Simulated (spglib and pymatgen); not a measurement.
Space group P2₁/c (No. 14); a = 5.2936 Å, b = 5.6057 Å, c = 9.2324 Å, α = γ = 90.00°, β = 124.62°

```json
[
 {"atom": "Tb", "site": "4e", "symmetry": "1", "x": "0.2302", "y": "0.0700", "z": "0.2489"},
 {"atom": "Mn", "site": "2b", "symmetry": "-1", "x": "0.5000", "y": "0.5000", "z": "0.5000"},
 {"atom": "Ni", "site": "2c", "symmetry": "-1", "x": "0.0000", "y": "0.0000", "z": "0.5000"},
 {"atom": "O", "site": "4e", "symmetry": "1", "x": "0.7409", "y": "0.2925", "z": "0.0560"},
 {"atom": "O", "site": "4e", "symmetry": "1", "x": "0.3630", "y": "0.4656", "z": "0.2574"},
 {"atom": "O", "site": "4e", "symmetry": "1", "x": "0.1510", "y": "0.3110", "z": "0.4482"}
]
```

### Question
Describe the stacking of atomic layers parallel to (001) and the surface mesh of an ideal cut.

### Answer
Surface mesh 5.294 Å × 5.606 Å, angle 90.0°, area 29.67 Å². The stacking repeats (up to a lateral shift) every 7.598 Å. Layers (atoms within 0.1 Å grouped), per mesh:

```json
[
 {"layer": "1", "height (Å)": "0.02", "atoms": "O2", "formal charge": "-4", "gap to next (Å)": "0.41"},
 {"layer": "2", "height (Å)": "0.43", "atoms": "Mn Ni", "formal charge": "+6", "gap to next (Å)": "0.41"},
 {"layer": "3", "height (Å)": "0.84", "atoms": "O2", "formal charge": "-4", "gap to next (Å)": "1.49"},
 {"layer": "4", "height (Å)": "2.33", "atoms": "O2 Tb2", "formal charge": "+2", "gap to next (Å)": "1.49"},
 {"layer": "5", "height (Å)": "3.81", "atoms": "O2", "formal charge": "-4", "gap to next (Å)": "0.41"},
 {"layer": "6", "height (Å)": "4.22", "atoms": "Mn Ni", "formal charge": "+6", "gap to next (Å)": "0.41"},
 {"layer": "7", "height (Å)": "4.63", "atoms": "O2", "formal charge": "-4", "gap to next (Å)": "1.49"},
 {"layer": "8", "height (Å)": "6.12", "atoms": "O2 Tb2", "formal charge": "+2", "gap to next (Å)": "1.49"}
]
```

With formal charges Tb +3, Mn +4, Ni +2, O -2: every repeat unit of whole layers carries a dipole, Tasker type III (polar); the ideal cut needs charge compensation.

Structure: Materials Project mp-573037, relaxed with DFT. By spglib and pymatgen, symprec 0.01 Å.
